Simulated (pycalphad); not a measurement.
Computed with pycalphad from the COST 507 light-alloy database (1999), at 1 atm. The database dates from 1999; later assessments differ in places, in temperatures and in the compounds included. Kinetics are ignored, which matters at the lower temperatures.

Molar enthalpy of Al-0.32Ti (at.%) in equilibrium (SER reference):

```csv
T (K),H (kJ/mol),phases
1850,57.65,liquid
1750,54.47,liquid
1650,51.29,liquid
1550,48.11,liquid
1450,44.93,liquid
1350,41.76,liquid
1250,38.58,liquid
1150,35.40,liquid
1100,33.82,liquid
1050,32.16,liquid + AL3M_D022
950,28.84,liquid + AL3M_D022
900,16.66,fcc
850,15.04,fcc
750,11.92,fcc + AL3M_D022
650,8.94,fcc + AL3M_D022
550,6.11,fcc + AL3M_D022
```

Cooling from 1100 K to 900 K, across the freezing range, releases 17.2 kJ/mol, or 634 J/g. The slope is 32 J/(mol K) in the liquid and 32 J/(mol K) just below the solidus, where it includes any heat of precipitation. Liquidus 1077 K, solidus 935 K. Changes were sought between steps of 50 K, so a narrower field can be missed.

Database names, with the compositions (at.%) that they take in these runs: AL3M_D022: Al 75 Ti 25.
